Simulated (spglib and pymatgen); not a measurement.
## Sr₂NdMn₂O₇ structure problem

```
Sr2NdMn2O7
1.0
   -1.95604     1.95604    10.09475
    1.95604    -1.95604    10.09475
    1.95604     1.95604   -10.09475
Sr Nd Mn O
2 1 2 7
Cartesian
  0.00000   0.00000  10.20176
  0.00000   0.00000  13.77934
  0.00000   0.00000   6.41623
  0.00000   0.00000  18.23920
  0.00000   0.00000   1.99876
  0.00000   0.00000  16.22833
  0.00000   0.00000   4.09241
  0.00000   1.95604   7.99101
  1.95604   0.00000   7.99101
  1.95604   0.00000   1.97050
  0.00000   1.95604   1.97050
  0.00000   0.00000  20.16124
```

Q: Give the reciprocal lattice vectors (with 2π) and the volume of the Brillouin zone.

A: rows in 1/Å:
```
0.0000  1.6061  0.3112
1.6061  0.0000  0.3112
1.6061  1.6061  0.0000
```

Zone volume 1.606 Å⁻³.

Q: Reduce the Γ-centred 16×16×16 Monkhorst–Pack mesh by symmetry and time reversal: how many points are left?

A: 349 of 4096.

Structure: Materials Project mp-1218753, relaxed with DFT. Worked out with spglib and pymatgen to 0.01 Å.
